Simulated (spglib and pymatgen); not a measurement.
## Ho5Ir3 structure problem

A powder of Ho5Ir3 is hexagonal.

Simulated powder pattern, Ag Kα, λ = 0.560885 Å (kinematic, ideal powder, no thermal factors, no anomalous dispersion; the 18 strongest lines at most, above 1 %, up to 2θ = 30°):

```json
[
 {"2θ (°)": "4.48", "I/Imax (%)": "15"},
 {"2θ (°)": "10.40", "I/Imax (%)": "27"},
 {"2θ (°)": "11.88", "I/Imax (%)": "23"},
 {"2θ (°)": "12.97", "I/Imax (%)": "99"},
 {"2θ (°)": "12.99", "I/Imax (%)": "100"},
 {"2θ (°)": "13.47", "I/Imax (%)": "66"},
 {"2θ (°)": "13.75", "I/Imax (%)": "10"},
 {"2θ (°)": "17.03", "I/Imax (%)": "27"},
 {"2θ (°)": "18.76", "I/Imax (%)": "23"},
 {"2θ (°)": "19.67", "I/Imax (%)": "33"},
 {"2θ (°)": "20.32", "I/Imax (%)": "14"},
 {"2θ (°)": "20.83", "I/Imax (%)": "11"},
 {"2θ (°)": "20.89", "I/Imax (%)": "15"},
 {"2θ (°)": "22.59", "I/Imax (%)": "12"},
 {"2θ (°)": "24.46", "I/Imax (%)": "15"},
 {"2θ (°)": "24.89", "I/Imax (%)": "18"},
 {"2θ (°)": "24.94", "I/Imax (%)": "24"},
 {"2θ (°)": "25.70", "I/Imax (%)": "11"}
]
```

Task: What lattice and cell parameters give these lines?

Result: Centring P, a = b = 8.2806 Å, c = 6.1884 Å, α = β = 90.00°, γ = 120.00°. Lines: 4.48° (1 0 -1 0), 10.40° (0002), 11.88° (2 1 -3 0), 12.97° (2 1 -3 1), 12.99° (1 1 -2 2), 13.47° (3 0 -3 0), 13.75° (2 0 -2 2), 17.03° (3 1 -4 1), 18.76° (2 2 -4 2), 19.67° (2 1 -3 3), 20.32° (3 2 -5 1), 20.83° (4 0 -4 2), 20.89° (0004), 22.59° (3 1 -4 3), 24.46° (4 2 -6 1), 24.89° (5 0 -5 2), 24.94° (3 0 -3 4), 25.70° (5 1 -6 1). The structure behind the pattern has space group P6₃/mcm (No. 193); the lines alone need not fix it.

Coordinates from mp-1188086 of the Materials Project (computed, not measured). Analysis: spglib and pymatgen, 0.01 Å.
